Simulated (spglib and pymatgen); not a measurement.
## Sr(SiAg)2 in I4/mmm

Space group I4/mmm (No. 139); a = 4.3835 Å, b = 4.3835 Å, c = 10.5125 Å, α = 90.00°, β = 90.00°, γ = 90.00°

```csv
atom,site,symmetry,x,y,z
Sr,2a,4/mmm,0.0000,0.0000,0.0000
Si,4e,4mm,0.0000,0.0000,0.3895
Ag,4d,-4m2,0.0000,0.5000,0.2500
```

Q: Describe the stacking of atomic layers parallel to (101) and the surface mesh of an ideal cut.

A: Surface mesh 4.384 Å × 6.102 Å, angle 111.0°, area 24.96 Å². The stacking repeats (up to a lateral shift) every 4.046 Å. Layers (atoms within 0.1 Å grouped), per mesh:

```json
[
 {"layer": "1", "height (Å)": "0.00", "atoms": "Sr", "gap to next (Å)": "1.01"},
 {"layer": "2", "height (Å)": "1.01", "atoms": "Ag", "gap to next (Å)": "0.56"},
 {"layer": "3", "height (Å)": "1.58", "atoms": "Si", "gap to next (Å)": "0.89"},
 {"layer": "4", "height (Å)": "2.47", "atoms": "Si", "gap to next (Å)": "0.56"},
 {"layer": "5", "height (Å)": "3.03", "atoms": "Ag", "gap to next (Å)": "1.01"}
]
```

Coordinates from mp-7880 of the Materials Project (computed, not measured). By spglib and pymatgen, symprec 0.01 Å.
